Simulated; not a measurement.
Worked example: self-consistent single point of AuZn (P1, 2 atoms in the cell) in the unnamed code.

Method: PBE (plane waves, PAW; the unnamed code).

The change in words: lattice scaled by 0.98. Reference geometry:
```
CELL_PARAMETERS angstrom
      3.15000     0.00000     0.00000
      0.00000     3.15000     0.00000
      0.00000     0.00000     3.15000
ATOMIC_POSITIONS crystal
  Zn 0.48681 0.49682 0.49617
  Au 0.01319 0.00318 0.00383
```

Reference input (self-consistent single point, DFT, PBE, plane waves, default PAW files): basis.ecutwfc = 30.9 Ry; kpoints.mp_grid.grid = 8 8 8; hamiltonian.xc = pbe; hamiltonian.pseudopotentials = {kind: paw} (the program's default PAW files); scf.occupations.method = gaussian; scf.occupations.width = 0.0147 Ry. This run's input differs from it in these lines:

```diff
@@ -2,5 +2,5 @@
   lattice:
-    - [3.15000000, 0.00000000, 0.00000000]
-    - [0.00000000, 3.15000000, 0.00000000]
-    - [0.00000000, 0.00000000, 3.15000000]
+    - [3.08700000, 0.00000000, 0.00000000]
+    - [0.00000000, 3.08700000, 0.00000000]
+    - [0.00000000, 0.00000000, 3.08700000]
   atoms:
```

Log, with long lists cut:

```
SCF iter   1: F=—  HF=-16468.650028 eV  |F-HF|=—  |Δ(HF+E_count)|=         —  Δρ=2.43e-3  dr2=1.69e-3  ethr=1.77e-3  ⟨swp⟩=4.9  Hψ=21152  notcnv=0
all-band conjugate gradients solve this SCF's bands
preconditioner: auto → none
SCF iter   2: F=—  HF=-16468.650889 eV  |F-HF|=—  |Δ(HF+E_count)|=   8.61e-4  Δρ=1.33e-3  dr2=4.66e-4  ethr=5.44e-6  ⟨swp⟩=2.4  Hψ=10922  notcnv=0
SCF iter   3: F=—  HF=-16468.650794 eV  |F-HF|=—  |Δ(HF+E_count)|=   9.48e-5  Δρ=6.71e-4  dr2=4.12e-5  ethr=1.50e-6  ⟨swp⟩=2.5  Hψ=7963  notcnv=0
SCF iter   4: F=—  HF=-16468.650829 eV  |F-HF|=—  |Δ(HF+E_count)|=   3.55e-5  Δρ=2.66e-4  dr2=1.18e-5  ethr=1.33e-7  ⟨swp⟩=2.0  Hψ=7931  notcnv=0
iter 5 did not close the SCF: its close was put off for the readings that it lacked (scf_convergence_deferred on its scf_iter line)
SCF iter   5: F=-16468.650827 eV  HF=-16468.650827 eV  |F-HF|=4.45e-8  |Δ(HF+E_count)|=   1.92e-6  Δρ=2.27e-5  dr2=9.27e-8  ethr=3.80e-8  ⟨swp⟩=2.0  Hψ=7841  notcnv=0
SCF iter   6: F=-16468.650827 eV  HF=-16468.650827 eV  |F-HF|=5.92e-9  |Δ(HF+E_count)|=   2.16e-8  Δρ=1.18e-5  dr2=1.15e-8  ethr=2.99e-10  ⟨swp⟩=3.8  Hψ=19830  notcnv=0
SCF 1 converged in 6 iterations: F = -16468.650827 eV  dr2 = 1.15e-8
Free energy (F): -16468.650827 eV
Internal energy: -16468.640403 eV  (E = F + TS)
E sigma→0 (E₀):  -16468.645615 eV
Entropy (-TS):   -0.010424 eV (-5.212 meV/atom)
Fermi energy:    18.320629 eV
--- Forces (eV/Å), atoms counted from 1 ---
  atom   1  Zn     0.43036663     0.10719632     0.12881678
  atom   2  Au    -0.43036867    -0.10719700    -0.12881742
--- Stress (GPa, compression-positive) ---
       14.856700       0.208733       0.250852
        0.208733      15.283004       0.062308
        0.250852       0.062308      15.270979
  P = ⅓ Tr σ = 15.1369 GPa (151.369 kbar)
  The stress holds the Pulay correction. Without it, at fixed plane waves, as pw.x and ABINIT print it: P = 15.0168 GPa
```

The run converged in 6 iterations. Against the reference run the free energy goes up by 56.1 meV/atom, the pressure goes from 5.03 to 15.14 GPa and the largest force goes from 0.338 to 0.462 eV/Å. The full log also holds: “iter 5 did not close the SCF: its close was put off for the readings that it lacked (scf_convergence_deferred on its scf_iter line)”.

The starting cell has typed, rounded lattice constants, without a prior relaxation at this level. Its atoms were displaced at random from the sites of space group no. 221. For this run, on top of that: lattice scaled by 0.98. With a pressure of about 15 GPa the cell is away from its equilibrium volume at this level. The unnamed code's pressure includes its estimate of the finite-basis (Pulay) stress.

Keys are those of the unnamed code.
